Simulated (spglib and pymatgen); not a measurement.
Sr(CoGe)$_{2}$: a form to analyse

Space group I4/mmm (No. 139); a = 3.9895 Å, b = 3.9895 Å, c = 10.9664 Å, α = 90.00°, β = 90.00°, γ = 90.00°

```json
[
 {"atom": "Sr", "site": "2a", "symmetry": "4/mmm", "x": "0.0000", "y": "0.0000", "z": "0.0000"},
 {"atom": "Co", "site": "4d", "symmetry": "-4m2", "x": "0.0000", "y": "0.5000", "z": "0.2500"},
 {"atom": "Ge", "site": "4e", "symmetry": "4mm", "x": "0.0000", "y": "0.0000", "z": "0.3568"}
]
```

Problem. Which lines does a powder of this crystal give with neutron radiation (λ = 1.5401 Å)?

Solution. Simulated powder pattern, neutron, λ = 1.5401 Å (kinematic, ideal powder, no thermal factors, coherent scattering alone; the 30 strongest lines at most, above 1 %, up to 2θ = 90°):

| 2θ (°) | I/Imax (%) | hkl |
|---|---|---|
| 23.71 | 4.0 | (101) |
| 31.68 | 39 | (110) |
| 33.20 | 100 | (103) |
| 35.75 | 13 | (112) |
| 45.42 | 48 | (200) |
| 46.12 | 19 | (114) |
| 47.24 | 12 | (105) |
| 49.84 | 3.9 | (006) |
| 51.86 | 1.9 | (211) |
| 57.41 | 77 | (213) |
| 60.27 | 38 | (116) |
| 63.75 | 6.1 | (107) |
| 66.18 | 27 | (220) |
| 67.61 | 14 | (215) |
| 68.35 | 7.6 | (008) |
| 69.70 | 9.4 | (206) |
| 75.23 | 19 | (310) |
| 76.08 | 26 | (303) |
| 77.30 | 7.8 | (118) |
| 77.56 | 7.4 | (312) |
| 81.71 | 8.9 | (217) |
| 82.72 | 6.0 | (109) |
| 84.43 | 16 | (314) |
| 85.25 | 5.4 | (305) |
| 85.94 | 23 | (208) |
| 87.20 | 7.3 | (226) |
| 89.21 | 1.9 | (0 0 10) |

Structure: Materials Project mp-7361, relaxed with DFT. (spglib and pymatgen; tolerance 0.01 Å.)
